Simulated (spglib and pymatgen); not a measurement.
# NdAsO4: a form to analyse

This cell was written in a non-standard basis with a shifted origin.

```xyz
24
Lattice="-8.9798 -1.6220 3.7964 -4.9887 -4.6525 8.6926 4.8619 4.5155 1.3512" Properties=species:S:1:pos:R:3 pbc="T T T"
As    -9.3044    -2.3727    10.4935
As    -7.8403    -1.4770     4.3563
As     0.8351     2.5133     4.0193
As    -4.1381    -0.2256     8.3854
Nd    -1.5469     0.3655     3.2139
Nd    -6.6180    -2.5933     7.8395
Nd   -11.7740    -4.4590     9.7976
Nd    -5.3707     0.6092     5.0521
O      0.7174     0.8181     4.3124
O     -2.6359    -0.4310     9.1892
O    -12.2487    -4.7594    12.1773
O      2.2377     3.0383     3.1737
O     -9.8848    -3.7429    11.3650
O     -0.2901     0.7355     7.5618
O     -0.6671     2.7188     3.2155
O     -1.4068    -0.8404     5.3684
O     -4.3056    -0.9927     6.8504
O     -8.8823    -3.0458     6.7410
O     -3.8593    -1.2350     4.2030
O     -3.0129     1.5522     4.8428
O     -7.6382    -2.6587    10.1550
O     -0.5268     0.4310     0.8983
O     -5.5407    -0.7505     9.2309
O     -6.7581    -1.3873     5.6850
```

Problem. Determine the space group and list the independent atoms.

Solution. Monoclinic, point group 2/m, Pearson symbol mP24; the primitive cell holds 24 atoms. Sites, in one of the equivalent choices of origin:

Space group P2₁/c (No. 14); a = 6.7715 Å, b = 7.1991 Å, c = 8.3825 Å, α = 90.00°, β = 126.19°, γ = 90.00°

```csv
atom,site,symmetry,x,y,z
Nd,4e,1,0.1873,0.6514,0.2824
As,4e,1,0.3102,0.1621,0.1975
O,4e,1,0.6094,0.2130,0.3842
O,4e,1,0.1714,0.9959,0.2477
O,4e,1,0.3498,0.1059,0.0181
O,4e,1,0.1053,0.3440,0.1068
```

The structure is the DFT-relaxed one (GGA, GGA+U or r2SCAN) of Materials Project entry mp-556843. By spglib and pymatgen, symprec 0.01 Å.
